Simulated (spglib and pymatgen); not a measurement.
## Eu(GeRh)₂: one structure

```cif
data_Eu2Ge4Rh4
_chemical_formula_sum 'Eu2 Ge4 Rh4'
_space_group_name_H-M_alt 'I4/mmm'
_space_group_IT_number 139
_space_group_name_Hall '-I 4 2'
_cell_length_a 4.16564
_cell_length_b 4.16564
_cell_length_c 10.61539
_cell_angle_alpha 90.000
_cell_angle_beta 90.000
_cell_angle_gamma 90.000
loop_
_atom_site_label
_atom_site_type_symbol
_atom_site_symmetry_multiplicity
_atom_site_Wyckoff_symbol
_atom_site_fract_x
_atom_site_fract_y
_atom_site_fract_z
_atom_site_occupancy
Eu1 Eu 2 a 0.00000 0.00000 0.00000 1
Ge1 Ge 4 e 0.00000 0.00000 0.37118 1
Rh1 Rh 4 d 0.00000 0.50000 0.25000 1
```

**Question.** List the strongest reflections for Cu Kα radiation (λ = 1.54184 Å).

**Answer.** Simulated powder pattern, Cu Kα, λ = 1.54184 Å (kinematic, ideal powder, no thermal factors, no anomalous dispersion; the 30 strongest lines at most, above 1 %, up to 2θ = 90°):

```tsv
2θ (°)	I/Imax (%)	hkl
16.70	6.2	(002)
22.93	4.9	(101)
30.34	4.5	(110)
33.22	63	(103)
33.77	9.9	(004)
34.83	100	(112)
43.45	55	(200)
46.03	15	(114)
46.86	1.4	(202)
48.10	19	(105)
49.69	1.4	(211)
55.77	28	(213)
56.14	8.7	(204)
61.10	22	(116)
63.13	18	(220)
66.81	14	(215)
71.04	6.1	(008)
73.23	6.2	(303)
73.55	3.9	(224)
74.17	21	(312)
81.59	5.2	(314)
83.12	3.8	(305)
87.08	15	(208)
89.16	7.7	(323)
```

Structure: Materials Project mp-626981, relaxed with DFT. Worked out with spglib and pymatgen to 0.01 Å.
